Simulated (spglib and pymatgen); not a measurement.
Simulated powder pattern, Cu Kα, λ = 1.54184 Å (kinematic, ideal powder, no thermal factors, no anomalous dispersion; the 14 strongest lines at most, above 1 %, up to 2θ = 90°):

```csv
2θ (°),I/Imax (%)
23.92,100
27.69,28
28.39,84
34.67,12
36.91,15
37.46,31
39.04,13
42.07,12
44.93,56
51.11,15
52.80,12
57.58,10
64.35,19
72.12,12
```

Question: To which candidate does the pattern belong?
A. BaBAsO5, P3₁21 (No. 152), a = b = 7.4401 Å, c = 7.2015 Å, α = β = 90.00°, γ = 120.00°
B. BaZr(BO3)2, R-3c, hexagonal axes (No. 167), a = b = 5.2232 Å, c = 34.6907 Å, α = β = 90.00°, γ = 120.00°
C. KBaAsO4, Pnma (No. 62), a = 7.9242 Å, b = 5.9938 Å, c = 10.4847 Å, α = β = γ = 90.00°
D. BaCr2AsO10, P-1 (No. 2), a = 7.6163 Å, b = 8.1589 Å, c = 8.2279 Å, α = 117.87°, β = 91.03°, γ = 100.91°

Answer: A, BaBAsO5, P3₁21 (No. 152), a = b = 7.4401 Å, c = 7.2015 Å, α = β = 90.00°, γ = 120.00°

Other candidates: BaZr(BO3)2, DFT-relaxed, Materials Project mp-559348; BaCr2AsO10, DFT-relaxed, Materials Project mp-1193143; KBaAsO4, DFT-relaxed, Materials Project mp-1192590.

Coordinates from mp-9784 of the Materials Project (computed, not measured). Analysis: spglib and pymatgen, 0.01 Å.
